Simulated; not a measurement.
Reaction (SMILES): C=CN([SiH3])[SiH3] + 5 [H][H] (H2) -> 2 C (CH4) + N (NH3) + 2 [SiH4] (SiH4)

Quantity: energy of full hydrogenation (enthalpy at 298 K), in kcal/mol. Terms: LANL2DZ with its own core potentials from Na on; dispersion terms only where a functional's name holds one; 6-311+G** with 5d, 6d on Na to Ar; six Cartesian d functions in 6-31G* and its kin unless marked 5d; no spin-orbit coupling; frozen cores in correlated levels; non-relativistic. Basis-set limits of correlation are two-point, X^-3; Hartree-Fock from the larger set. First-principles rows: single points at B3LYP-D3(BJ) geometries, with unscaled harmonic terms from B3LYP/6-31G* at its own minima.

Coupled cluster is a level with limits of its own, used here on species with T1 under 0.025 (0.045 for open shells) and stable references: CCSD(T)/CBS(cc-pV(T+d)Z,cc-pV(Q+d)Z).

Value to compare with, CCSD(T)/CBS(cc-pV(T+d)Z,cc-pV(Q+d)Z): -40.2 kcal/mol.

```json
[
 {"level": "B3LYP/STO-3G", "program": "unnamed code", "energy of full hydrogenation (enthalpy at 298 K) (kcal/mol)": "-47.4", "difference": "-7.2"},
 {"level": "B3LYP/3-21G", "program": "unnamed code", "energy of full hydrogenation (enthalpy at 298 K) (kcal/mol)": "-40.9", "difference": "-0.7"},
 {"level": "B3LYP/LANL2DZ", "program": "unnamed code", "energy of full hydrogenation (enthalpy at 298 K) (kcal/mol)": "-63.4", "difference": "-23.2"},
 {"level": "B3LYP/6-31G", "program": "unnamed code", "energy of full hydrogenation (enthalpy at 298 K) (kcal/mol)": "-58.5", "difference": "-18.3"},
 {"level": "B3LYP/6-31G*", "program": "unnamed code", "energy of full hydrogenation (enthalpy at 298 K) (kcal/mol)": "-48.5", "difference": "-8.3"},
 {"level": "B3LYP/6-31+G*", "program": "unnamed code", "energy of full hydrogenation (enthalpy at 298 K) (kcal/mol)": "-53.0", "difference": "-12.8"},
 {"level": "B3LYP/6-31G**", "program": "unnamed code", "energy of full hydrogenation (enthalpy at 298 K) (kcal/mol)": "-50.5", "difference": "-10.3"},
 {"level": "B3LYP/def2-SVP", "program": "unnamed code", "energy of full hydrogenation (enthalpy at 298 K) (kcal/mol)": "-50.7", "difference": "-10.5"},
 {"level": "B3LYP/cc-pVDZ", "program": "unnamed code", "energy of full hydrogenation (enthalpy at 298 K) (kcal/mol)": "-54.3", "difference": "-14.1"},
 {"level": "B3LYP/6-311+G**", "program": "unnamed code", "energy of full hydrogenation (enthalpy at 298 K) (kcal/mol)": "-53.4", "difference": "-13.2"},
 {"level": "B3LYP/def2-TZVPD", "program": "unnamed code", "energy of full hydrogenation (enthalpy at 298 K) (kcal/mol)": "-47.5", "difference": "-7.3"}
]
```

Among the 10 habitual levels, B3LYP/LANL2DZ lies farthest from CCSD(T)/CBS(cc-pV(T+d)Z,cc-pV(Q+d)Z) (-23.2 kcal/mol) and B3LYP/3-21G nearest (-0.7); 0 of 10 lie above it, and their mean absolute difference is 11.9 kcal/mol, the median 11.7. One case shows no general order.

The sets are all those run for this method; left out are runs that failed, that the program found above a lower state of the same kind, or whose <S^2> lies over 0.5 above the pure value.
